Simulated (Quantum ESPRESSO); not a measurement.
Field gradients of Mg2H2O3 from the PAW reconstruction of the field gradient on a scalar-relativistic PBE ground state (a modified build of Quantum ESPRESSO, JTH datasets). The input of pw.x:

```
&CONTROL
  calculation = 'scf'
  prefix = 'x'
  pseudo_dir = './pseudo'
  outdir = './out'
  tprnfor = .true.
/
&SYSTEM
  ibrav = 0
  nat = 7
  ntyp = 3
  ecutwfc = 60
  ecutrho = 240
  occupations = 'fixed'
  nbnd = 24
/
&ELECTRONS
  conv_thr = 1e-11
/
ATOMIC_SPECIES
Mg 24.305 Mg.GGA_PBE-JTH.UPF
H 1.008 H.GGA_PBE-JTH.UPF
O 15.999 O.GGA_PBE-JTH.UPF
CELL_PARAMETERS angstrom
    3.099629860426     0.000000000000     0.000000000000
   -1.549814930213     2.684358201458     0.000000000000
    0.000000000000     0.000000000000     7.536970000000
ATOMIC_POSITIONS crystal
Mg     0.333333000000     0.666667000000     0.162920000000
Mg     0.666666333333     0.333333666667     0.837080000000
H      0.333333000000     0.666667000000     0.568770000000
H      0.666666333333     0.333333666667     0.431230000000
O      0.333333000000     0.666667000000     0.697260000000
O      0.666666333333     0.333333666667     0.302740000000
O     -0.000000333333     0.000000333333     0.000000000000
K_POINTS automatic
8 8 3 0 0 0
```
The geometry is a computed Materials Project entry, not a measured one. It is Mg2H2O3 in P-3m1; whether this form has been observed was not checked. Stability against distortions was not tested. Forces on the atoms reach 0.17 eV/Å at this level.

Vzz is the sum of three terms, each taken along its main axis: the smooth valence density, the ions (nucleus and frozen core) with the augmentation charges of all other spheres, and the all-electron minus smooth density in the atom's own sphere. The split hangs on the datasets.  Cores are frozen. Against all-electron runs on small test molecules, this scheme's |Vzz| missed by −3 to +1 % on H, −2 to +6 % on O. Mg had no test against all-electron runs.

| site | smooth valence density | ions and other spheres | own sphere | Vzz (a.u.) |
|---|---|---|---|---|
| Mg (atoms 1, 2) | 0.114 | -0.112 | ? | ? |
| H (atoms 3, 4) | -1.432 | 1.890 | ? | ? |
| O1 (atoms 5, 6) | 0.054 | 0.301 | ? | ? |
| O2 (atom 7) | 0.029 | -0.065 | ? | ? |

Question: Fill in the missing entries.

Answer: 
- Mg (atoms 1, 2), own sphere: 0.030
- Mg (atoms 1, 2), Vzz (a.u.): 0.032
- H (atoms 3, 4), own sphere: -0.004
- H (atoms 3, 4), Vzz (a.u.): 0.454
- O1 (atoms 5, 6), own sphere: 1.097
- O1 (atoms 5, 6), Vzz (a.u.): 1.451
- O2 (atom 7), own sphere: -0.124
- O2 (atom 7), Vzz (a.u.): -0.161
